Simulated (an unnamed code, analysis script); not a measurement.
```
FeO (Wuestite): how near to magnetism
1.0
     0.00000    2.15540    2.15540
     2.15540    0.00000    2.15540
     2.15540    2.15540    0.00000
Fe O
1 1
Direct
  0.00000 0.00000 0.00000
  0.50000 0.50000 0.50000
# method: PBEsol, PAW set soft_2 (files made for PBE); collinear runs at fixed total moment and in a field on the spins (and 4 further levels or steps)
# program: the unnamed code and analysis script 1
# settings of one run: cutoff 420 eV, 15×15×15 k-mesh, Fermi-Dirac occupations, smearing width 0.025 eV
# notes: The database entry behind the starting cell differs from later determinations by our own check (inexact against later determinations). The program’s warnings: look outside group and minimisation memory short.
# state of the free run: ferromagnetic
# net moment of the free run: 4.00 μB
# energy of the free run from the state without spin: -1456 meV a cell
# lowest of the fixed moments tried: M = 4 μB, -1456 meV
# dM/dB between 0 and 100 T: 4.9e-5 μB a cell per 1000 T
```

Measured cost of this study's runs, whether or not they are used above (unnamed code, FeO, 2 atoms, cutoff 420 eV), on shared hosts:

| run | level | k-mesh | hardware | runs | wall time |
| --- | --- | --- | --- | --- | --- |
| SCF | PBEsol, spin-polarised | 13×13×13 | 2 threads of Arm Neoverse V2 | 1 | 2.1 s |
| SCF, from a saved state | PBEsol, spin-polarised | 15×15×15 | 2 threads of Arm Neoverse V2 | 1 | 1.7 s |
| SCF | PBEsol | 15×15×15 | 1 thread of Arm Neoverse V2 | 2 | 1.6 to 1.7 s each |
| SCF | PBEsol, spin-polarised | 15×15×15 | 1 thread of Arm Neoverse V2 | 14 | 4.8 s to 2.9 min each |

Each time is that of one step. Some steps read the files of earlier runs, which need not all be listed here.

[Logs and program files are shortened in this print: banners, set-up blocks, solver, clock and traceback lines can be left out without a mark of their own.]

[Logs are printed without paths, hosts, clocks, repeated set-up lines and the standing remarks that a program may print on its own settings, such as how far it seeks lower states.]

[Hosts, paths, dates, database ids (printed as entryN), source tags and the programs' standing remarks are cut or masked in the printed files.]
